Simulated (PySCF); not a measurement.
## From computed data to an observable: oscillator strength and radiative lifetime

Si(Br)(OH)3 (BrH3O3Si), SMILES O[Si](O)(O)Br.

Coordinates come from a PBE-D3(BJ)/def2-SVP optimisation. The values are those of a single conformer.

TDDFT-LC-ωPBE/def2-SVPD (PySCF 2.14.0) puts the first singlet state with f over 0.02 at 7.67 eV (vertical), with the transition dipole (-0.344, 0.284, 0.121) in atomic units.

Task: Find the oscillator strength, the wavelength and the radiative lifetime that this transition would have in vacuum if emission retraced absorption.

Result: 
|μ|² = 0.2136 au, so |μ| = 1.17 D. ΔE = 7.67/27.211 = 0.2819 hartree. f = (2/3) ΔE |μ|² = 0.040 (the program prints 0.040).
λ = 1239.84/7.67 = 162 nm; ν = 61863 cm⁻¹.
Einstein's coefficient A = 0.6670 ν² f s⁻¹ (ν in cm⁻¹) = 1.0e8 s⁻¹, so τ = 1/A = 9.8 ns. This state is S1. The figure is the radiative limit of this one transition; relaxation, internal conversion, crossing to triplets and a medium change what is measured.
